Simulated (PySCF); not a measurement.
AlCl₂, SMILES [Al+]([Cl])[Cl], charge +1. Heavy atoms are numbered as in [Al+:1]([Cl:2])[Cl:3].

Geometry optimised at TPSSh-D3(BJ)/def2-TZVP. The multiplicity is an assumed one; other spin states were not compared. The isomer is the one that the SMILES or the coordinates give; other isomers of the formula were not compared.

Method: PBE0/pcSseg-2 (PySCF).

GIAO shieldings, no solvent; atoms alike by connectivity are averaged. δ = σ(ref) − σ: ³⁵Cl against HCl (σ = 943.3 ppm), references at their B3LYP-D3(BJ)/def2-TZVP geometries, non-relativistic (without spin–orbit terms, shifts of atoms bonded to Cl or Br come out too high).

| nucleus | atoms | count | δ (ppm) |
|---|---|---|---|
| ³⁵Cl | Cl2 | 2 | 5.0 |
